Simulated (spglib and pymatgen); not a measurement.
```cif
data_Cd3Zr
_chemical_formula_sum 'Zr1 Cd3'
_space_group_name_H-M_alt 'Pm-3m'
_space_group_IT_number 221
_space_group_name_Hall '-P 4 2 3'
_cell_length_a 4.39020
_cell_length_b 4.39020
_cell_length_c 4.39020
_cell_angle_alpha 90.000
_cell_angle_beta 90.000
_cell_angle_gamma 90.000
loop_
_atom_site_label
_atom_site_type_symbol
_atom_site_symmetry_multiplicity
_atom_site_Wyckoff_symbol
_atom_site_fract_x
_atom_site_fract_y
_atom_site_fract_z
_atom_site_occupancy
Zr1 Zr 1 a 0.00000 0.00000 0.00000 1
Cd1 Cd 3 c 0.00000 0.50000 0.50000 1
```

Problem. Compute the powder pattern for Cu Kα radiation (λ = 1.54184 Å).

Solution. Simulated powder pattern, Cu Kα, λ = 1.54184 Å (kinematic, ideal powder, no thermal factors, no anomalous dispersion; the 30 strongest lines at most, above 1 %, up to 2θ = 90°):

```csv
2θ (°),I/Imax (%),hkl
35.41,100,(111)
41.12,49,(200)
59.56,32,(220)
71.24,36,(311)
74.93,11,(222)
89.24,5.2,(400)
```

Coordinates from mp-11313 of the Materials Project (computed, not measured). Analysis: spglib and pymatgen, 0.01 Å.
